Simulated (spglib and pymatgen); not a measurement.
**LaGaNi4: one structure**

A powder of LaGaNi4 is hexagonal.

Simulated powder pattern, Cu Kα, λ = 1.54184 Å (kinematic, ideal powder, no thermal factors, no anomalous dispersion; the 18 strongest lines at most, above 1 %, up to 2θ = 90°):

| 2θ (°) | I/Imax (%) |
|---|---|
| 23.17 | 4.0 |
| 30.73 | 36 |
| 34.85 | 33 |
| 40.46 | 34 |
| 42.27 | 100 |
| 47.14 | 11 |
| 47.36 | 23 |
| 59.94 | 10 |
| 60.13 | 13 |
| 62.49 | 5.8 |
| 64.01 | 16 |
| 67.59 | 24 |
| 73.59 | 17 |
| 77.62 | 2.5 |
| 81.83 | 4.3 |
| 81.99 | 5.4 |
| 84.56 | 13 |
| 87.51 | 3.4 |

Q: Index the lines and give the lattice centring and cell parameters.

A: Centring P, a = b = 5.149 Å, c = 3.839 Å, α = β = 90.00°, γ = 120.00°. Lines: 23.17° (0001), 30.73° (1 0 -1 1), 34.85° (1 1 -2 0), 40.46° (2 0 -2 0), 42.27° (1 1 -2 1), 47.14° (2 0 -2 1), 47.36° (0002), 59.94° (2 1 -3 1), 60.13° (1 1 -2 2), 62.49° (3 0 -3 0), 64.01° (2 0 -2 2), 67.59° (3 0 -3 1), 73.59° (2 2 -4 0), 77.62° (1 0 -1 3), 81.83° (3 1 -4 1), 81.99° (3 0 -3 2), 84.56° (1 1 -2 3), 87.51° (4 0 -4 0). The structure behind the pattern has space group P-6m2 (No. 187); the lines alone need not fix it.

Coordinates from mp-1222941 of the Materials Project (computed, not measured). Analysis: spglib and pymatgen, 0.01 Å.
